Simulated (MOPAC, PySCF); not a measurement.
[Zr(OH)4], neutral singlet in the gas phase. 

Cartesian coordinates (Å):
```xyz
9

Zr    -0.0431     0.2068     0.0165
O     -0.1357    -1.7197    -0.1800
H     -0.1879    -2.6783    -0.2725
O      0.9314     0.6451     1.6343
H      1.4233     0.8620     2.4349
O     -1.8375     0.9327     0.1257
H     -2.7272     1.3006     0.1837
O      0.8694     0.9696    -1.5147
H      1.3194     1.3441    -2.2810
```
Charge 0, spin multiplicity 1.

All levels are single points at this geometry (PBE-D3(BJ)/def2-SVP); Pople sets use spherical d functions. Orbital energies aren't observables, and empty levels follow the basis.

PM7 in MOPAC gives gap (eV) = 14.33.

Question: Estimate the gap (eV) from each of these levels: B3LYP-D3(BJ)/def2-TZVP in PySCF; PBE-D3(BJ)/def2-TZVP in PySCF; TPSSh-D3(BJ)/def2-TZVP in PySCF; B3LYP/6-31G* (LANL2DZ on Zr) in PySCF; BP86/6-31G* (LANL2DZ on Zr) in PySCF; PBE/6-31G* (LANL2DZ on Zr) in PySCF; HF/6-31G* (LANL2DZ on Zr) in PySCF; PM6 in MOPAC.

Answer: 
| level | gap (eV) |
|---|---|
| B3LYP-D3(BJ)/def2-TZVP in PySCF | 7.89 |
| PBE-D3(BJ)/def2-TZVP in PySCF | 6.12 |
| TPSSh-D3(BJ)/def2-TZVP in PySCF | 7.31 |
| B3LYP/6-31G* (LANL2DZ on Zr) in PySCF | 8.14 |
| BP86/6-31G* (LANL2DZ on Zr) in PySCF | 6.37 |
| PBE/6-31G* (LANL2DZ on Zr) in PySCF | 6.30 |
| HF/6-31G* (LANL2DZ on Zr) in PySCF | 14.50 |
| PM6 in MOPAC | 12.98 |
